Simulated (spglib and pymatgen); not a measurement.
K(AsIr)₂: tetragonal, a = 4.0295 Å, b = 4.0295 Å, c = 13.3889 Å, α = 90.00°, β = 90.00°, γ = 90.00°.

### Question
Give the spacings of the planes (1 -1 3) and (2 -1 -1) and the angle between them.

### Answer
d(1 -1 3) = 2.402 Å, d(2 -1 -1) = 1.786 Å, angle between normals 43.9°; both lie in the zone [471].

### Question
Give the spacings of the planes (100) and (232) and the angle between them.

### Answer
d(100) = 4.030 Å, d(232) = 1.102 Å, angle between normals 56.8°; both lie in the zone [0 -2 3].

### Question
Compute d for (-1 3 0) and (2 -1 3) and their interplanar angle.

### Answer
d(-1 3 0) = 1.274 Å, d(2 -1 3) = 1.671 Å, angle between normals 131.0°; both lie in the zone [9 3 -5].

Coordinates from mp-1206406 of the Materials Project (computed, not measured). By spglib and pymatgen, symprec 0.01 Å.
